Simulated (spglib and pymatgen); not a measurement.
Simulated powder pattern, Fe Kα, λ = 1.93735 Å (kinematic, ideal powder, no thermal factors, no anomalous dispersion; the 14 strongest lines at most, above 1 %, up to 2θ = 90°):

| 2θ (°) | I/Imax (%) |
|---|---|
| 17.11 | 99 |
| 28.21 | 69 |
| 34.62 | 41 |
| 37.72 | 78 |
| 39.01 | 33 |
| 40.68 | 55 |
| 45.37 | 100 |
| 45.42 | 46 |
| 58.18 | 27 |
| 58.30 | 49 |
| 58.34 | 33 |
| 59.58 | 30 |
| 77.98 | 20 |
| 88.21 | 23 |

Problem. Which structure gives this pattern?
A) SrLuCuS3, Cmcm (No. 63), a = 3.8997 Å, b = 13.0241 Å, c = 10.0361 Å, α = β = γ = 90.00°
B) LuCuPbS3, Cmc2₁ (No. 36), a = 3.8984 Å, b = 12.9901 Å, c = 10.0173 Å, α = β = γ = 90.00°
C) SrLuCuSe3, Cmcm (No. 63), a = 4.0594 Å, b = 13.5476 Å, c = 10.4462 Å, α = β = γ = 90.00°

Solution. A, SrLuCuS3, Cmcm (No. 63), a = 3.8997 Å, b = 13.0241 Å, c = 10.0361 Å, α = β = γ = 90.00°

Other candidates: LuCuPbS3, DFT-relaxed, Materials Project mp-1222325; SrLuCuSe3, DFT-relaxed, Materials Project mp-568191.

Structure: Materials Project mp-13189, relaxed with DFT. (spglib and pymatgen; tolerance 0.01 Å.)
